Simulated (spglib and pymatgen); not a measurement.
Here is the system:

```xyz
5
Lattice="-2.1169 2.8095 4.2542 2.1169 -2.8095 4.2542 2.1169 2.8095 -4.2542" Properties=species:S:1:pos:R:3 pbc="T T T"
Gd     2.1169     0.0000     2.5397
Gd     0.0000     2.8095     1.7145
Ni     0.0000     1.2033     4.2542
Ni     2.1169     1.6062     0.0000
Sn     0.0000     0.0000     0.0000
```

Q: Reduce this cell to its standard setting and name the space group.

A: Orthorhombic, point group mmm, Pearson symbol oI10; the primitive cell holds 5 atoms. Sites, in one of the equivalent choices of origin:

Space group Immm (No. 71); a = 4.2339 Å, b = 5.6190 Å, c = 8.5084 Å, α = β = γ = 90.00°

```tsv
atom	site	symmetry	x	y	z
Gd	4j	mm2	0.0000	0.5000	0.2015
Ni	4h	m2m	0.0000	0.2142	0.5000
Sn	2a	mmm	0.0000	0.0000	0.0000
```

Coordinates from mp-1206945 of the Materials Project (computed, not measured). (spglib and pymatgen; tolerance 0.01 Å.)
